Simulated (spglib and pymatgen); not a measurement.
# In in P6₃/mmc

Space group P6₃/mmc (No. 194); a = b = 3.364 Å, c = 10.800 Å, α = β = 90.00°, γ = 120.00°

```csv
atom,site,symmetry,x,y,z
In,2a,-3m.,0.0000,0.0000,0.0000
In,2c,-6m2,0.3333,0.6667,0.2500
```

### Question
Describe the stacking of atomic layers parallel to (001) and the surface mesh of an ideal cut.

### Answer
Surface mesh 3.364 Å × 3.364 Å, angle 120.0°, area 9.80 Å². The stacking repeats (up to a lateral shift) every 10.800 Å. Layers (atoms within 0.1 Å grouped), per mesh:

```tsv
layer	height (Å)	atoms	gap to next (Å)
1	0.00	In	2.70
2	2.70	In	2.70
3	5.40	In	2.70
4	8.10	In	2.70
```

The structure is the DFT-relaxed one (GGA, GGA+U or r2SCAN) of Materials Project entry mp-1184511. Worked out with spglib and pymatgen to 0.01 Å.
